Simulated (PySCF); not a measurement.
Gas-phase reaction: BF2 + H2 = BH2F + F

Computed with PySCF (xtb for GFN2) and rigid-rotor harmonic-oscillator thermochemistry at 1 bar. † marks an energy on the PBE0/def2-TZVP geometry and frequencies; other levels use their own. MP2 freezes the core. Open shells (unrestricted): BF2 (multiplicity 2), F (multiplicity 2); the rest are closed-shell singlets. GFN2 has no spin-polarisation term. Spin-orbit splitting is ignored; it lowers the true energy and changes the entropy of F. B3LYP is the form with VWN-RPA correlation. BH2F: computed as isolated molecules; such fragments, hydroxides, amides, oligomers or adducts are transient or little studied in the gas. MP2 isn't extrapolated to the basis-set limit.

B3LYP/def2-TZVP† gives ΔH°(298 K) = 266 kJ.

Task: What do PBE0/def2-SVP†, MP2/def2-SVP†, GFN2-xTB give?

Result: PBE0/def2-SVP†: 264 kJ; MP2/def2-SVP†: 273 kJ; GFN2-xTB: 102 kJ. For scale, ΔH°(298 K) is 266 kJ at this level, 259 kJ at ωB97M-V/def2-TZVP†, and runs from 102 to 346 kJ over the 20 levels computed.
